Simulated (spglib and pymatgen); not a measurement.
**MgH2(SeO3)2: a form to analyse**

```cif
data_H4Mg2O12Se4
_chemical_formula_sum 'Mg2 H4 Se4 O12'
_space_group_name_H-M_alt 'P21/c'
_space_group_IT_number 14
_space_group_name_Hall '-P 2ybc'
_cell_length_a 5.68938
_cell_length_b 5.32655
_cell_length_c 10.80083
_cell_angle_alpha 90.000
_cell_angle_beta 120.943
_cell_angle_gamma 90.000
loop_
_atom_site_label
_atom_site_type_symbol
_atom_site_symmetry_multiplicity
_atom_site_Wyckoff_symbol
_atom_site_fract_x
_atom_site_fract_y
_atom_site_fract_z
_atom_site_occupancy
Mg1 Mg 2 a 0.00000 0.00000 0.00000 1
H1 H 4 e 0.29858 0.45457 0.02842 1
Se1 Se 4 e 0.68326 0.18022 0.16483 1
O1 O 4 e 0.17008 0.91750 0.21709 1
O2 O 4 e 0.74985 0.25317 0.03079 1
O3 O 4 e 0.31880 0.27891 0.06996 1
```

Compute the powder pattern for Co Kα radiation (λ = 1.79026 Å).

Simulated powder pattern, Co Kα, λ = 1.79026 Å (kinematic, ideal powder, no thermal factors, no anomalous dispersion; the 30 strongest lines at most, above 1 %, up to 2θ = 90°):

| 2θ (°) | I/Imax (%) | hkl |
|---|---|---|
| 21.42 | 22 | (-1 0 2) |
| 22.36 | 25 | (011) |
| 28.81 | 95 | (110) |
| 29.02 | 72 | (-1 1 2) |
| 29.68 | 100 | (012) |
| 36.69 | 22 | (-2 0 2) |
| 38.27 | 18 | (102) |
| 38.76 | 32 | (-1 0 4) |
| 39.15 | 7.5 | (013) |
| 39.28 | 14 | (020) |
| 40.94 | 8.4 | (021) |
| 43.05 | 17 | (200) |
| 43.23 | 8.0 | (-2 1 1) |
| 43.53 | 6.9 | (-2 1 3) |
| 45.03 | 9.5 | (120) |
| 45.17 | 9.0 | (-1 2 2) |
| 48.15 | 9.3 | (-2 1 4) |
| 49.33 | 15 | (121) |
| 49.60 | 11 | (-1 2 3) |
| 56.00 | 11 | (-2 2 1)+(122) |
| 59.68 | 9.3 | (220) |
| 61.19 | 11 | (-3 1 2) |
| 63.01 | 12 | (212) |
| 63.76 | 14 | (-1 3 1) |
| 63.93 | 10 | (-2 1 6) |
| 64.58 | 7.7 | (123) |
| 65.00 | 9.8 | (-1 1 6) |
| 71.12 | 11 | (033) |
| 82.48 | 6.7 | (231) |
| 86.02 | 7.8 | (-4 1 6) |

Structure: Materials Project mp-697236, relaxed with DFT. Worked out with spglib and pymatgen to 0.01 Å.
